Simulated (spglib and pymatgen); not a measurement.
Total pair distribution g(r) of the ideal crystal, all pairs weighted alike, broadened by a Gaussian of σ = 0.08 Å:

(r (Å), g(r)): (1.5, 0.00); (1.6, 0.04); (1.7, 0.89); (1.8, 3.87); (1.9, 3.57); (2.0, 0.70); (2.1, 0.03); (2.2, 0.00); (2.3, 0.00); (2.4, 0.00); (2.5, 0.00); (2.6, 0.00); (2.7, 0.01); (2.8, 0.32); (2.9, 2.36); (3.0, 4.80); (3.1, 3.04); (3.2, 0.56); (3.3, 0.03); (3.4, 0.24); (3.5, 1.72); (3.6, 2.61); (3.7, 0.83); (3.8, 0.06); (3.9, 0.00); (4.0, 0.02); (4.1, 0.38); (4.2, 1.96); (4.3, 2.21); (4.4, 0.56); (4.5, 0.27); (4.6, 1.00); (4.7, 1.50); (4.8, 0.88); (4.9, 0.22); (5.0, 0.03); (5.1, 0.30); (5.2, 1.71); (5.3, 2.27); (5.4, 0.81); (5.5, 0.81); (5.6, 2.03); (5.7, 2.16); (5.8, 0.72); (5.9, 0.15); (6.0, 0.67)

Q: Which structure gives this pair distribution?
(A) LiPb3, I4/mmm (No. 139), a = b = 4.7803 Å, c = 9.7812 Å, α = β = γ = 90.00°
(B) LiF, P6₃mc (No. 186), a = b = 3.0609 Å, c = 4.8073 Å, α = β = 90.00°, γ = 120.00°
(C) LiMg3, Imm2 (No. 44), a = 3.1395 Å, b = 10.1137 Å, c = 5.4553 Å, α = β = γ = 90.00°
(D) LiMg3, Pmm2 (No. 25), a = 3.1699 Å, b = 5.0499 Å, c = 5.4097 Å, α = β = γ = 90.00°

A: B, LiF, P6₃mc (No. 186), a = b = 3.0609 Å, c = 4.8073 Å, α = β = 90.00°, γ = 120.00°

Other candidates: LiMg3, DFT-relaxed, Materials Project mp-1094596; LiMg3, DFT-relaxed, Materials Project mp-1016222; LiPb3, DFT-relaxed, Materials Project mp-1185275.

Coordinates from mp-1185301 of the Materials Project (computed, not measured). By spglib and pymatgen, symprec 0.01 Å.
